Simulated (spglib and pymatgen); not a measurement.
**B2Ru in Pmmn**

Space group Pmmn, origin choice 1 (No. 59); a = 2.8672 Å, b = 4.6516 Å, c = 4.0396 Å, α = 90.00°, β = 90.00°, γ = 90.00°

```csv
atom,site,symmetry,x,y,z
B,4e,m..,0.0000,0.1956,0.3627
Ru,2a,mm2,0.0000,0.0000,0.8467
```

What layers does a cut along (011) meet, and what is the surface unit cell?

Surface mesh 2.867 Å × 6.161 Å, angle 90.0°, area 17.66 Å². The stacking repeats (up to a lateral shift) every 3.050 Å. Layers (atoms within 0.1 Å grouped), per mesh:

| layer | height (Å) | atoms | gap to next (Å) |
|---|---|---|---|
| 1 | 0.00 | B | 0.51 |
| 2 | 0.51 | B | 0.69 |
| 3 | 1.19 | B | 0.29 |
| 4 | 1.48 | Ru | 0.59 |
| 5 | 2.07 | Ru | 0.29 |
| 6 | 2.36 | B | 0.69 |

The structure is the DFT-relaxed one (GGA, GGA+U or r2SCAN) of Materials Project entry mp-1077. Worked out with spglib and pymatgen to 0.01 Å.
